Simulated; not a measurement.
Planning a run of the program on AlN (P6_3mc). The input:

```yaml
crystal:
  lattice:
    - [3.113, 0.0, 0.0]
    - [-1.5565, 2.695937082, 0.0]
    - [0.0, 0.0, 4.981]
  atoms:
    - { symbol: Al, position: [0.3333333333, 0.6666666667, 0.0] }
    - { symbol: Al, position: [0.6666666667, 0.3333333333, 0.5] }
    - { symbol: "N", position: [0.3333333333, 0.6666666667, 0.38] }
    - { symbol: "N", position: [0.6666666667, 0.3333333333, 0.88] }
kpoints:
  mp_grid: { grid: [12, 12, 6] }
hamiltonian:
  xc: pbe
scf:
  occupations: { method: fixed }
gw:
  n_empty_bands: 28
  ecut_chi: 110
  qp_bands: [v1, c1]
  qp_kpoints: []
  bse:
    transition_bands: [v4, c2]
    qp_source: scissors
    spin: singlet
    broadening: 0.05
    e_max: 8
    de: 0.05
    n_excitons: 8
    scissors: 1.702
```

The database entry behind the starting cell differs from later determinations by our own check (inner coordinate u about 0.002 short), so it need not match the best structure at ambient conditions.

```sh
dft run input.yaml --threads 2 --pin off --max-ram 92160MiB --backend cuda --events-out ev --progress --plain --runs-dir out --devices 1 --max-vram 13GiB  # rebuilt from the run's record
```

**Question.** How long will it take on 1 × NVIDIA H100 80GB HBM3 (shared by 6 runs) with 2 threads of AMD EPYC 7R13 (Zen 3), shared host, and how much memory?

It took 40 s; on shared hardware allow 20 s to 80 s. Peak host memory was 1.4 GiB. The sizes that set the cost: 809 plane waves a state, 76 irreducible k points, 36 bands summed, 111 plane waves in the screening, 6930 rows in the electron-hole matrix and 6 SCF cycles.

The kernel grows as the square of the matrix size, and full diagonalisation as its cube.

[Paths, hosts, dates, memory and timing lines, banners, echoed tables and standing remarks are left out of the program output.]

[Logs are printed without paths, hosts, clocks, repeated set-up lines and the standing remarks that a program may print on its own settings, such as how far it seeks lower states.]

[Runs of the session that timed out or met a known fault of the program may be left out.]

[Cells called generated may have been cut or substituted from an entry of the Crystallography Open Database or the Materials Project.]

[Hosts, paths, dates, database ids (printed as entryN), source tags and the programs' standing remarks are cut or masked in the printed files.]
